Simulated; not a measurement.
Input (PBE/def2-SVP):

Input for the program:
```yaml
crystal:
  periodic: [false, false, false]
  atoms:
    - {symbol: Tb, position_ang: [0.00000000, 0.00000000, 0.00000000]}
basis:
  gaussian:
    orbitals: def2-SVP
hamiltonian:
  xc: {name: PBE}
magnetization: {spin_polarized: true, initial_magnetization: 5}
scf: {lower_state_search: full}
```

Output:

```
Functional definition: PBE
basis functions trapped inside cores are left out: 1
integrals: 0.02 GiB planned
702 factors; their error is unknown
mean field: 0.27 GiB planned
mean field evaluation 1: about -22407.0267 eV, gradient 3.0e1 eV
mean field evaluation 2: about -22097.9577 eV, gradient 3.3e2 eV
mean field evaluation 4: about -22388.8987 eV, gradient 9.5e1 eV
mean field evaluation 8: about -22409.2432 eV, gradient 4.3e0 eV
mean field evaluation 16: about -22410.4459 eV, gradient 1.5e0 eV
mean field evaluation 32: about -22410.4509 eV, gradient 1.2e-5 eV
mean field evaluation 64: about -22410.2907 eV, gradient 4.4e-2 eV
mean field evaluation 96: about -22400.7756 eV, gradient 6.4e1 eV
mean field evaluation 128: about -22407.7098 eV, gradient 8.1e0 eV
mean field evaluation 160: about -22410.4509 eV, gradient 1.4e-2 eV
mean field evaluation 192: about -22410.3437 eV, gradient 1.2e0 eV
mean field evaluation 224: about -22410.4514 eV, gradient 3.8e-2 eV
mean field evaluation 256: about -22379.7249 eV, gradient 1.2e2 eV
mean field evaluation 288: about -22410.4442 eV, gradient 4.8e-1 eV
mean field evaluation 320: about -22396.5026 eV, gradient 3.2e1 eV
mean field evaluation 352: about -22410.4509 eV, gradient 2.9e-2 eV
mean field evaluation 384: about -22313.9901 eV, gradient 1.7e2 eV
mean field evaluation 416: about -22407.9098 eV, gradient 8.4e0 eV
mean field evaluation 448: about -22410.4509 eV, gradient 6.1e-3 eV
mean field evaluation 480: about -22410.4509 eV, gradient 1.1e-1 eV
mean field evaluation 512: about -22403.1552 eV, gradient 2.3e1 eV
mean field evaluation 544: about -21825.0133 eV, gradient 4.1e2 eV
mean field evaluation 576: about -22410.4508 eV, gradient 3.7e-2 eV
mean field evaluation 608: about -22409.9378 eV, gradient 1.6e1 eV
mean field evaluation 640: about -22410.4509 eV, gradient 2.6e-3 eV
mean field evaluation 672: about -22398.0107 eV, gradient 5.5e1 eV
mean field evaluation 704: about -22410.4509 eV, gradient 2.1e-3 eV
mean field evaluation 736: about -22410.4508 eV, gradient 9.2e-3 eV
mean field evaluation 768: about -22370.0283 eV, gradient 1.3e2 eV
mean field evaluation 800: about -22410.4509 eV, gradient 7.2e-3 eV
mean field evaluation 832: about -22410.4509 eV, gradient 2.5e-6 eV
mean field evaluation 864: about -22410.4508 eV, gradient 3.9e-2 eV
mean field evaluation 896: about -22393.4803 eV, gradient 2.9e1 eV
mean field evaluation 928: about -22410.4509 eV, gradient 1.0e-5 eV
mean field -22410.45092578 eV, -823.5688811731 hartree, gradient 3.3e-6 eV, S^2 8.796582; 31 other end points of the search recorded, 0 dependent functions left out
reference -22410.45095147 eV, -823.5688821172 hartree; 21, 16 occupied and 56, 61 virtual orbitals, 702 factors
Total energy: -22410.45095147 eV, -823.5688821172 hartree
```
